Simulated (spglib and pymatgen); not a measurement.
Space group Pnma (No. 62); a = 6.8835 Å, b = 4.3987 Å, c = 7.5832 Å, α = β = γ = 90.00°

```csv
atom,site,symmetry,x,y,z
Ho,4c,.m.,0.0124,0.2500,0.2003
Ga,4c,.m.,0.1751,0.2500,0.5779
Pt,4c,.m.,0.2225,0.7500,0.4059
```

Task: Expand the sites to the full conventional cell.

Result: 12 atoms, in fractional coordinates:

| atom | x | y | z |
|---|---|---|---|
| Ho | 0.0124 | 0.2500 | 0.2003 |
| Ho | 0.4876 | 0.7500 | 0.7003 |
| Ho | 0.5124 | 0.2500 | 0.2997 |
| Ho | 0.9876 | 0.7500 | 0.7997 |
| Ga | 0.1751 | 0.2500 | 0.5779 |
| Ga | 0.3249 | 0.7500 | 0.0779 |
| Ga | 0.6751 | 0.2500 | 0.9221 |
| Ga | 0.8249 | 0.7500 | 0.4221 |
| Pt | 0.2225 | 0.7500 | 0.4059 |
| Pt | 0.2775 | 0.2500 | 0.9059 |
| Pt | 0.7225 | 0.7500 | 0.0941 |
| Pt | 0.7775 | 0.2500 | 0.5941 |

Coordinates from mp-1102757 of the Materials Project (computed, not measured). Worked out with spglib and pymatgen to 0.01 Å.
